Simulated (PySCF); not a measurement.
Gas-phase reaction: 2 GaH₃ + C₃H₈ + C₃H₄ (propyne) → 2 Ga(CH₃)₃

Computed with PySCF and rigid-rotor harmonic-oscillator thermochemistry at 1 bar. † marks an energy on the PBE0/def2-TZVP geometry and frequencies; other levels use their own. CCSD(T) freezes the core. 6-31G* has spherical d functions here. All species are closed-shell singlets. Ga: all electrons, no relativistic terms. GaH₃: computed as isolated molecules; such fragments, hydroxides, amides, oligomers or adducts are transient or little studied in the gas. CCSD(T) isn't extrapolated to the basis-set limit.

```csv
level,"ΔH°(298 K), kJ"
BLYP/def2-TZVP†,-339
CCSD(T)/def2-SVP†,…
HF/6-31G*,…
HF/def2-TZVP†,…
M06-2X/def2-TZVP†,-423
PBE0/def2-QZVP†,-410
r2SCAN/def2-TZVP†,-411
LDA/def2-TZVP†,…
ωB97M-V/def2-TZVP†,-394
```

Q: Fill in the missing entries.

A: 
- CCSD(T)/def2-SVP†, ΔH°(298 K), kJ: -343
- HF/6-31G*, ΔH°(298 K), kJ: -304
- HF/def2-TZVP†, ΔH°(298 K), kJ: -301
- LDA/def2-TZVP†, ΔH°(298 K), kJ: -451
